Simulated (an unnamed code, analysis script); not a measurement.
# CrAgO2: energy against the total moment

Is CrAgO2 magnetic, nearly magnetic or plainly paramagnetic? E(M) and M(B) tell.

Method: PBE with U = 1.75 eV on Cr d, PAW (JTH files), in the unnamed code.

In doubt: warnings of the run leave room for a lower electronic state (steps 5, 6), so energies may not be the lowest and differences between runs may mislead.

## Step 1: The starting structure

It takes space group R-3m (No. 166, trigonal). The conventional cell has a = 2.985 Å, b = 2.985 Å, c = 18.510 Å, α = 90.00°, β = 90.00°, γ = 120.00°. Nearest to Cr lie 6 O at 2.00 Å. Nearest to Ag lie 2 O at 2.07 Å. Nearest to O lie 3 Cr at 2.00 Å and 1 Ag at 2.07 Å. Farther neighbours and most contacts between anions are not listed.

Coordinates:

```cif
data_structure
_symmetry_space_group_name_H-M 'P 1'
_symmetry_Int_Tables_number 1
_cell_length_a 6.4062
_cell_length_b 6.4062
_cell_length_c 6.4062
_cell_angle_alpha 26.945
_cell_angle_beta 26.945
_cell_angle_gamma 26.945
_cell_volume 47.61
loop_
_atom_site_label
_atom_site_type_symbol
_atom_site_fract_x
_atom_site_fract_y
_atom_site_fract_z
_atom_site_occupancy
Cr1 Cr 0.50000 0.50000 0.50000 1
Ag2 Ag 0.00000 0.00000 0.00000 1
O3 O 0.11190 0.11190 0.11190 1
O4 O 0.88810 0.88810 0.88810 1
```

## Step 2: Two spin channels first

The work starts on two spin channels, which tell the size of the moments.

input.yaml

```yaml
crystal:
  lattice:
    - [1.4925, 0.8616952768, 6.17]
    - [-1.4925, 0.8616952768, 6.17]
    - [0.0, -1.7233905535, 6.17]
  atoms:
    - { symbol: Cr, position: [0.5, 0.5, 0.5], spin: 3.0 }
    - { symbol: Ag, position: [0.0, 0.0, 0.0] }
    - { symbol: O, position: [0.1119, 0.1119, 0.1119] }
    - { symbol: O, position: [0.8881, 0.8881, 0.8881] }
magnetization:
  spin_polarized: true
kpoints:
  mp_grid: { grid: [5, 5, 5] }
hamiltonian:
  xc: pbe
  pseudopotentials: { kind: paw, source: jth }
  hubbard: { sites: [{ species: Cr, l: d, u_eff: 1.75 }] }
scf:
  occupations: { method: fermi_dirac, width: 0.05 }
  max_iter: 120
  convergence: { dr2_threshold: 1.0e-08 }
```

On the command line:

```bash
$ dft run input.yaml --threads 1 --pin off --max-ram 2048MiB --backend cpu --events-out ev --progress --plain --runs-dir out
```

Numbers of over 12 decimals in the logs are rounded to 6 here.

What it wrote:

```text
Warning: <dir> the checks of this Cr dataset prove no rule for summing its radial tables, as where they were carried onto another mesh than they were made on, and Gregory's rule is taken, under which a leading mesh point left out moves its sums only by what lay on the interval it spanned. That does not make them correct, and they differ from Quantum ESPRESSO's on this file; a re-export a fraction of a mesh step off can move them. hamiltonian.pseudopotentials.radial_quadrature: simpson_from_first_knot sums it by `pw.x`'s rule; on a PAW file no value gives `pw.x`'s numbers. What more to know: hamiltonian.pseudopotentials.radial_quadrature, in the input reference
Warning: <dir> the checks of this Ag dataset prove no rule for summing its radial tables, as where they were carried onto another mesh than they were made on, and Gregory's rule is taken, under which a leading mesh point left out moves its sums only by what lay on the interval it spanned. That does not make them correct, and they differ from Quantum ESPRESSO's on this file; a re-export a fraction of a mesh step off can move them. hamiltonian.pseudopotentials.radial_quadrature: simpson_from_first_knot sums it by `pw.x`'s rule; on a PAW file no value gives `pw.x`'s numbers. What more to know: hamiltonian.pseudopotentials.radial_quadrature, in the input reference
Warning: <dir> the checks of this O dataset prove no rule for summing its radial tables, as where they were carried onto another mesh than they were made on, and Gregory's rule is taken, under which a leading mesh point left out moves its sums only by what lay on the interval it spanned. That does not make them correct, and they differ from Quantum ESPRESSO's on this file; a re-export a fraction of a mesh step off can move them. hamiltonian.pseudopotentials.radial_quadrature: simpson_from_first_knot sums it by `pw.x`'s rule; on a PAW file no value gives `pw.x`'s numbers. What more to know: hamiltonian.pseudopotentials.radial_quadrature, in the input reference
basis.fft_grid_basis auto: the FFT boxes are laid along the combinations [[1, 0, -1], [0, 1, -1], [0, 0, 1]] of the cell's own vectors, 2.985, 2.985 and 6.406 Å long. The dense box has 40×40×80 points. Along the cell's own vectors, as sized, it would have 80×80×80, 4.00 times as many. Of the 12 symmetry operations that the crystal satisfies within crystal.symmetry.tolerance (time reversal apart; of a slab, those that [...]
Cr: projections on atomic orbitals take those of the free atom [Ne] 3s2 3p6 3d5 4s1, of charge +0.00 (hamiltonian.pseudopotentials.projection_atoms); the dataset's partial waves leave at most 5.1e-8 of an orbital's norm unspanned inside its sphere
Ag: projections on atomic orbitals take those of the free atom [Kr] 4d10 5s1 5p0, of charge +0.00 (hamiltonian.pseudopotentials.projection_atoms); the dataset's partial waves leave at most 1.5e-7 of an orbital's norm unspanned inside its sphere
O: projections on atomic orbitals take those of the free atom [He] 2s2 2p4, of charge +0.00 (hamiltonian.pseudopotentials.projection_atoms); the dataset's partial waves leave at most 4.4e-11 of an orbital's norm unspanned inside its sphere
Engine: dft, aarch64-unknown-linux-gnu
Pseudopotentials: kind: paw
Pseudopotential: Cr, paw, valence charge 14, recommended cutoff 1230 eV (normal), Cr.paw
Pseudopotential: Ag, paw, valence charge 11, recommended cutoff 1380 eV (normal), Ag.paw
Pseudopotential: O, paw, valence charge 6, recommended cutoff 1380 eV (normal), O.paw
Functional definition: PBE
  parameter kappa = 0.804
  parameter beta = 0.066725
  exchange = pbe_x(kappa = kappa, mu = beta*pi^2/3)
  correlation = pbe_c(beta = beta)
Crystal: 4 atoms, lattice volume = 47.611 Å³
Basis set: ecut = 1380 eV, 5515 PW (Γ), FFT grids on a1−a3, a2−a3, a3
Bands: 24, of which v1, the nominal top of the filled ones, is band 19 counted from 1 (18 counted from 0)
Symmetry: 12 space group operations
Space group: R-3m (ITA 166), of the structure as read, at distance tolerance 3.6e-5 Å
Magnetic group: BNS 166.97 (UNI 1327), of the structure as read, at distance tolerance 3.6e-5 Å
k-points: 19 of 125
Non-local potential: Cr, projectors of the file, l = 0: 2, l = 1: 2, l = 2: 2
Non-local potential: Ag, projectors of the file, l = 0: 2, l = 1: 2, l = 2: 2
Non-local potential: O, projectors of the file, l = 0: 2, l = 1: 2
PAW form: soft (Blöchl's): semilocal exchange-correlation on the pseudo side does not see the compensation charge
PAW one-centre angular grid: Cr, 590 points (default); XC on 64 Gauss nodes
PAW one-centre angular grid: Ag, 590 points (default); XC on 64 Gauss nodes
PAW one-centre angular grid: O, 110 points (default); XC on 64 Gauss nodes
Initial density: superposition of atomic densities (chi_scale 0.1, normalization cell, long waves kept (reshape's long-wave potential 0.33 eV rms))
Starting moments: Σ|m| = 3 μB on 1 of 4 sites
Initial wavefunctions: pseudopotential atomic-orbital guess
Functional: x = pbe(κ = 0.804, μ = 0.219515), c = pbe(β = 0.066725)
iter 1 solved again at ethr=2.12e-3 eV; its pass at ethr=3.10e-3 eV (dr2=7.85e-1 eV) is discarded
SCF iter   1: F=—  HF=-9345.348325 eV  |F-HF|=—  |Δ(HF+E_count)|=         —  Δρ=4.52e-2 (↑4.52e-2 ↓3.27e-2)  dr2=8.10e-1  dr2_m=3.79e-1  M=2.993 μB ∫|m|=3.208 μB  β_m=0.30  ethr=2.12e-3  ⟨swp⟩=1.0  Hψ=7486  notcnv=0
preconditioner: auto → none  [insulator: Δε(μ)=0.213 eV  Ē_g=10.159 eV  σ=0.050 eV  W_gap=0.54  n_scr=16 (ndim 8)  ℏωp=29.0 eV  f_vac=0.000  D(μ)=0.11/eV (n_scr^D=0)  ε∞_Penn≈9.1]
SCF iter   2: F=—  HF=-9345.702608 eV  |F-HF|=—  |Δ(HF+E_count)|=   3.54e-1  Δρ=3.21e-2 (↑3.21e-2 ↓2.77e-2)  dr2=5.10e-1  dr2_m=1.82e-1  M=3.000 μB ∫|m|=3.272 μB  β_m=1.00  ethr=2.12e-3  ⟨swp⟩=3.5  Hψ=2080  notcnv=0
SCF iter   3: F=—  HF=-9346.023460 eV  |F-HF|=—  |Δ(HF+E_count)|=   3.21e-1  Δρ=1.60e-2 (↑1.60e-2 ↓1.31e-2)  dr2=1.07e-1  dr2_m=1.11e-2  M=3.000 μB ∫|m|=3.241 μB  β_m=0.30  ethr=1.38e-3  ⟨swp⟩=3.0  Hψ=2179  notcnv=0  defer=21
SCF iter   4: F=—  HF=-9346.159265 eV  |F-HF|=—  |Δ(HF+E_count)|=   1.36e-1  Δρ=7.37e-3 (↑7.37e-3 ↓4.55e-3)  dr2=1.37e-2  dr2_m=7.44e-3  M=3.000 μB ∫|m|=3.235 μB  β_m=1.00  ethr=2.91e-4  ⟨swp⟩=3.3  Hψ=1957  notcnv=0  defer=21
SCF iter   5: F=—  HF=-9346.211383 eV  |F-HF|=—  |Δ(HF+E_count)|=   5.21e-2  Δρ=3.70e-3 (↑3.70e-3 ↓1.49e-3)  dr2=6.38e-3  dr2_m=8.92e-4  M=3.000 μB ∫|m|=3.204 μB  β_m=0.30  ethr=3.71e-5  ⟨swp⟩=2.0  Hψ=1917  notcnv=0  defer=21
SCF iter   6: F=—  HF=-9346.237943 eV  |F-HF|=—  |Δ(HF+E_count)|=   2.66e-2  Δρ=2.81e-3 (↑2.81e-3 ↓8.50e-4)  dr2=3.47e-3  dr2_m=8.66e-4  M=3.000 μB ∫|m|=3.188 μB  β_m=0.30  ethr=1.73e-5  ⟨swp⟩=2.3  Hψ=1349  notcnv=0  defer=21
SCF iter   7: F=—  HF=-9346.252022 eV  |F-HF|=—  |Δ(HF+E_count)|=   1.41e-2  Δρ=1.34e-3 (↑1.24e-3 ↓1.34e-3)  dr2=1.04e-4  dr2_m=6.60e-4  M=3.000 μB ∫|m|=3.178 μB  β_m=0.30  ethr=9.37e-6  ⟨swp⟩=2.5  Hψ=1475  notcnv=0  defer=21
SCF iter   8: F=—  HF=-9346.259922 eV  |F-HF|=—  |Δ(HF+E_count)|=   7.90e-3  Δρ=1.58e-3 (↑1.58e-3 ↓9.63e-4)  dr2=2.20e-4  dr2_m=6.95e-4  M=3.000 μB ∫|m|=3.167 μB  β_m=0.30  ethr=2.81e-7  ⟨swp⟩=3.3  Hψ=2032  notcnv=0  defer=21
SCF iter   9: F=—  HF=-9346.264383 eV  |F-HF|=—  |Δ(HF+E_count)|=   4.46e-3  Δρ=1.41e-3 (↑1.41e-3 ↓9.48e-4)  dr2=1.11e-4  dr2_m=6.04e-4  M=3.000 μB ∫|m|=3.159 μB  β_m=0.30  ethr=2.81e-7  ⟨swp⟩=2.6  Hψ=1781  notcnv=0  defer=21
[...]
SCF iter  13: F=—  HF=-9346.269568 eV  |F-HF|=—  |Δ(HF+E_count)|=   4.77e-4  Δρ=7.17e-4 (↑7.17e-4 ↓6.68e-4)  dr2=1.69e-6  dr2_m=2.09e-4  M=3.000 μB ∫|m|=3.139 μB  β_m=0.30  ethr=1.23e-8  ⟨swp⟩=3.2  Hψ=1929  notcnv=0  defer=21
SCF iter  14: F=—  HF=-9346.269847 eV  |F-HF|=—  |Δ(HF+E_count)|=   2.79e-4  Δρ=6.08e-4 (↑6.08e-4 ↓5.68e-4)  dr2=1.04e-6  dr2_m=1.51e-4  M=3.000 μB ∫|m|=3.136 μB  β_m=0.30  ethr=4.55e-9  ⟨swp⟩=3.1  Hψ=2062  notcnv=0  defer=21
Mixer restart at iter 14: flushing history
spin-set hold released at iteration 14 (site moments contracting): the magnetisation degrees of freedom join the quasi-Newton model from the next iteration; the mixer history was flushed
SCF iter  15: F=—  HF=-9346.270013 eV  |F-HF|=—  |Δ(HF+E_count)|=   1.65e-4  Δρ=5.16e-4 (↑5.16e-4 ↓4.79e-4)  dr2=7.35e-7  dr2_m=1.08e-4  M=3.000 μB ∫|m|=3.133 μB  β_m=0.56  ethr=2.80e-9  ⟨swp⟩=3.0  Hψ=1940  notcnv=0  defer=21
SCF iter  16: F=—  HF=-9346.270262 eV  |F-HF|=—  |Δ(HF+E_count)|=   2.49e-4  Δρ=1.46e-4 (↑1.25e-4 ↓1.46e-4)  dr2=4.49e-7  dr2_m=7.90e-6  M=3.000 μB ∫|m|=3.125 μB  β_m=0.82  ethr=1.99e-9  ⟨swp⟩=4.1  Hψ=2712  notcnv=0  defer=21
SCF iter  17: F=—  HF=-9346.270272 eV  |F-HF|=—  |Δ(HF+E_count)|=   9.66e-6  Δρ=1.23e-4 (↑1.23e-4 ↓5.90e-5)  dr2=1.71e-5  dr2_m=4.71e-7  M=3.000 μB ∫|m|=3.122 μB  β_m=0.58  ethr=1.21e-9  ⟨swp⟩=4.0  Hψ=2398  notcnv=0  defer=21
SCF iter  18: F=—  HF=-9346.270268 eV  |F-HF|=—  |Δ(HF+E_count)|=   3.32e-6  Δρ=3.71e-5 (↑2.17e-5 ↓3.71e-5)  dr2=1.26e-6  dr2_m=1.76e-7  M=3.000 μB ∫|m|=3.123 μB  β_m=0.55  ethr=1.21e-9  ⟨swp⟩=4.0  Hψ=2307  notcnv=0  defer=21
SCF iter  19: F=—  HF=-9346.270268 eV  |F-HF|=—  |Δ(HF+E_count)|=   1.01e-7  Δρ=9.96e-6 (↑8.31e-6 ↓9.96e-6)  dr2=7.10e-8  dr2_m=2.42e-8  M=3.000 μB ∫|m|=3.122 μB  β_m=0.54  ethr=1.21e-9  ⟨swp⟩=2.2  Hψ=1449  notcnv=0  defer=21
SCF iter  20: F=—  HF=-9346.270268 eV  |F-HF|=—  |Δ(HF+E_count)|=   3.57e-9  Δρ=5.96e-6 (↑5.96e-6 ↓3.26e-6)  dr2=2.08e-8  dr2_m=7.32e-9  M=3.000 μB ∫|m|=3.122 μB  β_m=0.55  ethr=1.92e-10  ⟨swp⟩=2.0  Hψ=1400  notcnv=0  defer=21
SCF iter  21: F=-9346.270268 eV  HF=-9346.270268 eV  |F-HF|=2.64e-9  |Δ(HF+E_count)|=  8.08e-10  Δρ=2.76e-6 (↑2.47e-6 ↓2.76e-6)  dr2=3.96e-9  dr2_m=1.78e-9  M=3.000 μB ∫|m|=3.122 μB  ethr=2.70e-11  ⟨swp⟩=3.4  Hψ=2366  notcnv=0
SCF 1 converged in 21 iterations: F = -9346.270268 eV  dr2 = 3.96e-9
  greatest PAW one-centre occupation: 0.998 electrons in one spin orbital (limit 2), on the Cr atom at site 0 (counted from 0), in its partial waves of l = 0
SCF converged after 21 iterations
Magnetization: 3.0000 μB (20.0000 up, 17.0000 down)
Absolute magnetization: 3.1246 μB (∫|ρ↑−ρ↓|, with the PAW one-centre terms)
Spin contamination: 0.0254 ħ² per cell (⟨S²⟩ above its minimum at these occupations)
Per-site moments (μB) at R_I (Å): [(2.447478, 0.824765), (0.00725359, 0.854398), (-0.015201, 0.824765), (-0.015201, 0.824765)]
Free energy (F): -9346.270268 eV
Harris-Foulkes:  -9346.270268 eV  (|F-HF|=2.64e-9)
Internal energy: -9346.270268 eV  (E = F + TS)
E sigma→0 (E₀):  -9346.270268 eV
Entropy (-TS):   -0.000000 eV (-0.000 meV/atom)
Fermi energy:    11.938407 eV
--- Per-component energies (eV) ---
  E_band       = -144.772399
  E_kinetic    = 1113.560088
  E_local      = -3000.193721  (includes V_loc(G=0)·N_el)
  E_nonlocal   = 115.741120
  E_hartree    = 1179.759811
  E_xc         = -621.649563
  E_vxc        = -480.049162  (∫ρ·V_xc dr)
  E_hubbard    = 0.962440  (on-site DFT+U / exact-exchange correction)
  E_vhub       = -1.909588  (the Hubbard potential's part of the band-sum identity)
  E_paw        = -5117.298657  (= ΣΔE_a)
  E_vpaw       = -251.443367  (= ΣTr[D̂ρ^β])
  E_aug_tail   = -0.000046  (compensation charges beyond the density's cutoff)
  E_ewald      = -3017.151739
  E_smearing   = -0.000000  (= −TS)
  E_closure    = 0.000000  (closes the sum)
  Σ components = -9346.270268   (vs F -9346.270268, Δ=0.00e0)
Occupation matrices written to <dir>
```

It took 22 s on 1 thread of Arm Neoverse V2, shared host; peak memory 0.63 GiB.

Spin moment in the atom's sphere by atom:

| atom | spin moment in the atom's sphere (μB) |
| --- | --- |
| Cr1 | 2.45 |
| Ag2 | 0.01 |
| O3 | -0.02 |
| O4 | -0.02 |

Tables count atoms from 1; parts of the log count from 0.

The run ends ferromagnetic, with a net moment of 3 μB a cell. With one Cr atom carrying the moment, parallel order of its images is forced by the cell, not found.

## Step 3: The non-magnetic reference

The state without spin is the zero of E(M).

input.yaml, the sections that differ from step 2:

```yaml
crystal:
  lattice:
    - [1.4925, 0.8616952768, 6.17]
    - [-1.4925, 0.8616952768, 6.17]
    - [0.0, -1.7233905535, 6.17]
  atoms:
    - { symbol: Cr, position: [0.5, 0.5, 0.5] }
    - { symbol: Ag, position: [0.0, 0.0, 0.0] }
    - { symbol: O, position: [0.1119, 0.1119, 0.1119] }
    - { symbol: O, position: [0.8881, 0.8881, 0.8881] }
basis:
  ecutwfc: 1380.0
output:
  eigenvalues: true
# kpoints, hamiltonian, scf: as in step 2
# magnetization: removed
```

What it wrote:

```text
[...]
Crystal: 4 atoms, lattice volume = 47.611 Å³
Basis set: ecut = 1380 eV, 5515 PW (Γ), FFT grids on a1−a3, a2−a3, a3
Bands: 23, of which v1, the nominal top of the filled ones, is band 19 counted from 1 (18 counted from 0)
Symmetry: 12 space group operations
[...]
k-points: 19 of 125
[...]
SCF iter   1: F=—  HF=-9344.166176 eV  |F-HF|=—  |Δ(HF+E_count)|=         —  Δρ=6.29e-2  dr2=1.71e0  ethr=3.10e-3  ⟨swp⟩=9.9  Hψ=3013  notcnv=0
[...]
SCF iter  13: F=-9343.952823 eV  HF=-9343.952823 eV  |F-HF|=6.25e-9  |Δ(HF+E_count)|=  3.24e-10  Δρ=3.92e-6  dr2=7.75e-9  ethr=2.70e-11  ⟨swp⟩=3.1  Hψ=989  notcnv=0
SCF 1 converged in 13 iterations: F = -9343.952823 eV  dr2 = 7.75e-9
[...]
SCF converged after 13 iterations
Free energy (F): -9343.952823 eV
[...]
Internal energy: -9343.916254 eV  (E = F + TS)
E sigma→0 (E₀):  -9343.934539 eV
Entropy (-TS):   -0.036569 eV (-9.142 meV/atom)
Fermi energy:    11.952809 eV
[...]
--- Band table (eV; the first three rows and the last of 19) ---
  k-point 0: bands = [... 15 lower, 8.9788, 8.9788, 11.3612, 11.3612, 11.4462, 13.4770, 14.9655, 14.9655]
  k-point 1: bands = [... 15 lower, 8.6364, 8.7474, 11.5406, 11.7580, 11.8626, 13.7170, 14.3937, 14.8304]
  k-point 2: bands = [... 15 lower, 8.9534, 9.8471, 11.4359, 12.0949, 12.3221, 13.9016, 14.5254, 14.8153]
  k-point 18: bands = [... 15 lower, 8.8538, 9.2503, 11.4028, 11.8635, 12.4196, 13.4097, 14.7577, 15.0215]
Occupation matrices written to <dir>
```

The job ended after 6.6 s (1 thread; peak memory 0.48 GiB).

The free collinear run lies 2317 meV below it.

(Continued in part 2 of 2.)

[Logs and program files are shortened in this print: banners, set-up blocks, solver, clock and traceback lines can be left out without a mark of their own.]

[Logs are printed without paths, hosts, clocks, repeated set-up lines and the standing remarks that a program may print on its own settings, such as how far it seeks lower states.]

[Hosts, paths, dates, database ids (printed as entryN), source tags and the programs' standing remarks are cut or masked in the printed files.]
